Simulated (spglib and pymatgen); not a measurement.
## In₂Se₃ structure problem

Data:

```cif
data_In12Se18
_chemical_formula_sum 'In12 Se18'
_space_group_name_H-M_alt 'P 1'
_space_group_IT_number 1
_cell_length_a 7.27357
_cell_length_b 7.27357
_cell_length_c 19.54254
_cell_angle_alpha 90.000
_cell_angle_beta 90.000
_cell_angle_gamma 120.000
loop_
_space_group_symop_operation_xyz
  'x, y, z'
loop_
_atom_site_label
_atom_site_type_symbol
_atom_site_fract_x
_atom_site_fract_y
_atom_site_fract_z
_atom_site_occupancy
In1 In 0.32953 0.98667 0.00041 1
In2 In 0.34286 0.32953 0.16708 1
In3 In 0.01333 0.34286 0.33374 1
In4 In 0.67047 0.01333 0.50041 1
In5 In 0.65714 0.67047 0.66708 1
In6 In 0.98667 0.65714 0.83374 1
In7 In 0.00819 0.69671 0.47192 1
In8 In 0.31148 0.00819 0.63859 1
In9 In 0.30329 0.31148 0.80525 1
In10 In 0.99181 0.30329 0.97192 1
In11 In 0.68852 0.99181 0.13859 1
In12 In 0.69671 0.68852 0.30525 1
Se1 Se 0.69012 0.03429 0.63546 1
Se2 Se 0.65583 0.69012 0.80213 1
Se3 Se 0.96571 0.65583 0.96879 1
Se4 Se 0.30988 0.96571 0.13546 1
Se5 Se 0.34417 0.30988 0.30213 1
Se6 Se 0.03429 0.34417 0.46879 1
Se7 Se 0.63774 0.66768 0.45350 1
Se8 Se 0.97006 0.63774 0.62017 1
Se9 Se 0.33232 0.97006 0.78683 1
Se10 Se 0.36226 0.33232 0.95350 1
Se11 Se 0.02994 0.36226 0.12017 1
Se12 Se 0.66768 0.02994 0.28683 1
Se13 Se 0.93305 0.27813 0.82663 1
Se14 Se 0.65492 0.93305 0.99330 1
Se15 Se 0.72187 0.65492 0.15996 1
Se16 Se 0.06695 0.72187 0.32663 1
Se17 Se 0.34508 0.06695 0.49330 1
Se18 Se 0.27813 0.34508 0.65996 1
```

Task: Reduce this cell to its standard setting and name the space group.

Result: Hexagonal, point group 6, Pearson symbol hP30; the primitive cell holds 30 atoms. Sites, in one of the equivalent choices of origin:

Space group P6₁ (No. 169); a = 7.274 Å, b = 7.274 Å, c = 19.543 Å, α = 90.00°, β = 90.00°, γ = 120.00°

| atom | site | symmetry | x | y | z |
|---|---|---|---|---|---|
| In | 6a | 1 | 0.0133 | 0.3429 | 0.3337 |
| In | 6a | 1 | 0.3115 | 0.0082 | 0.6386 |
| Se | 6a | 1 | 0.0343 | 0.3442 | 0.4688 |
| Se | 6a | 1 | 0.0299 | 0.3623 | 0.1202 |
| Se | 6a | 1 | 0.3451 | 0.0670 | 0.4933 |

Coordinates from mp-612740 of the Materials Project (computed, not measured). (spglib and pymatgen; tolerance 0.01 Å.)
